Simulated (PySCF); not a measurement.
Gas-phase reaction: CH3CHF2 = F2 + C2H4

Method: PySCF energies plus ideal-gas RRHO corrections (1 bar). † marks an energy on the PBE0/def2-TZVP geometry and frequencies; other levels use their own. MP2 freezes the core. 6-31G* has spherical d functions here. All species are closed-shell singlets. B3LYP is the form with VWN-RPA correlation. MP2 isn't extrapolated to the basis-set limit.

MP2/def2-TZVPP† gives ΔH°(298 K) = 585 kJ.

### Question
What do B3LYP/def2-TZVP†, B3LYP/6-31G*, PBE0/def2-QZVP† give?

### Answer
B3LYP/def2-TZVP†: 546 kJ; B3LYP/6-31G*: 556 kJ; PBE0/def2-QZVP†: 576 kJ. For scale, ΔH°(298 K) is 585 kJ at this level, 568 kJ at ωB97M-V/def2-TZVP†, and runs from 509 to 610 kJ over the 20 levels computed.
